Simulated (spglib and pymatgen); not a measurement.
MgPt3 in Pm-3m

Space group Pm-3m (No. 221); a = b = c = 3.931 Å, α = β = γ = 90.00°

```tsv
atom	site	symmetry	x	y	z
Mg	1a	m-3m	0.0000	0.0000	0.0000
Pt	3c	4/mm.m	0.0000	0.5000	0.5000
```

### Question
Do the factor-group analysis of the Γ-point phonons.

### Answer
Point group m-3m, 4 atoms in the primitive cell, 12 modes. Γ = 3T1u + T2u. Acoustic: T1u. IR active: 2T1u. Raman active: none. Silent: T2u. (Labels as in phonopy's character tables, standard setting.)

Structure: Materials Project mp-30777, relaxed with DFT. Worked out with spglib and pymatgen to 0.01 Å.
